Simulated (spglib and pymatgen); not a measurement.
# Na2(TaS2)3: a form to analyse

An unreduced description of a crystal follows.

```yaml
crystal:
  lattice:
    - [1.13479, -4.27655, 3.80511]
    - [1.69001, 5.46355, 1.16148]
    - [-12.38095, 5.74105, 5.66971]
  atoms:
    - { symbol: Na, position: [0.04701, 0.19725, 0.41236] }
    - { symbol: Na, position: [0.54732, 0.69694, 0.91329] }
    - { symbol: Na, position: [0.88064, 0.36362, 0.91326] }
    - { symbol: Na, position: [0.38033, 0.86393, 0.41233] }
    - { symbol: S, position: [0.42864, 0.48275, 0.55534] }
    - { symbol: S, position: [0.09384, 0.81562, 0.55534] }
    - { symbol: S, position: [0.66611, 0.24537, 0.27013] }
    - { symbol: S, position: [0.59386, 0.31551, 0.05549] }
    - { symbol: S, position: [0.99889, 0.91048, 0.27013] }
    - { symbol: S, position: [0.33378, 0.57815, 0.27013] }
    - { symbol: S, position: [0.49900, 0.41046, 0.77028] }
    - { symbol: S, position: [0.76151, 0.15042, 0.55534] }
    - { symbol: S, position: [0.92875, 0.98273, 0.05549] }
    - { symbol: S, position: [0.26153, 0.65040, 0.05549] }
    - { symbol: S, position: [0.16613, 0.74526, 0.77028] }
    - { symbol: S, position: [0.83380, 0.07813, 0.77028] }
    - { symbol: Ta, position: [0.13064, 0.11362, 0.66327] }
    - { symbol: Ta, position: [0.46382, 0.78044, 0.66281] }
    - { symbol: Ta, position: [0.29730, 0.28044, 0.16281] }
    - { symbol: Ta, position: [0.96382, 0.61391, 0.16281] }
    - { symbol: Ta, position: [0.79700, 0.44726, 0.66235] }
    - { symbol: Ta, position: [0.63035, 0.94696, 0.16281] }
```

Problem. What is the symmetry of this crystal? Give space group, standard cell and sites.

Solution. Trigonal, point group 32, Pearson symbol hR22; the primitive cell holds 22 atoms. Sites, in one of the equivalent choices of origin:

Space group R32, hexagonal axes (No. 155); a = b = 5.8357 Å, c = 43.1668 Å, α = β = 90.00°, γ = 120.00°

```csv
atom,site,symmetry,x,y,z
Na,6c,3.,0.0000,0.0000,0.0835
Na,6c,3.,0.0000,0.0000,0.4168
Ta,6c,3.,0.0000,0.0000,0.3332
Ta,3a,32,0.0000,0.0000,0.0000
Ta,9e,.2,0.6665,0.6665,0.5000
S,18f,1,0.6665,0.0006,0.0358
S,18f,1,0.3340,0.3332,0.1309
```

Structure: Materials Project mp-1221434, relaxed with DFT. (spglib and pymatgen; tolerance 0.01 Å.)
